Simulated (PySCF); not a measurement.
Gas-phase reaction: 3 C2H4 ⇌ 2 C3H6 (cyclic)

Method: PySCF energies plus ideal-gas RRHO corrections (1 bar). 'Table' is the NASA 1993 thermochemical table (part measured, part estimated). † marks an energy on the PBE0/def2-TZVP geometry and frequencies; other levels use their own. CCSD(T) freezes the core. 6-31G* has spherical d functions here. All species are closed-shell singlets. B3LYP is the form with VWN-RPA correlation. CCSD(T) isn't extrapolated to the basis-set limit; its ΔH°(298 K) is -61.4 kJ in def2-SVP and -48.8 kJ in def2-TZVPP. The harmonic model lacks anharmonicity and excited electronic states, which grow with temperature; levels with a mode under 35 cm⁻¹ are left out.

log10 K (1 bar standard state):

```
T (K)  table  B3LYP/6-31G*  B3LYP/def2-TZVP†  CCSD(T)/def2-TZVPP†
-----  -----  ------------  ----------------  -------------------
500     -4.3          -3.5              -7.1                 -4.5
1200    -7.4          -7.1              -8.6                 -7.5
1400    -7.7          -7.4              -8.7                 -7.8
2000    -8.1          -7.9              -8.8                 -8.2
2500    -8.3          -8.1              -8.8                 -8.3
```
Ten kJ in ΔG° is worth 1.04 decades in K at 500 K and 0.21 at 2500 K.
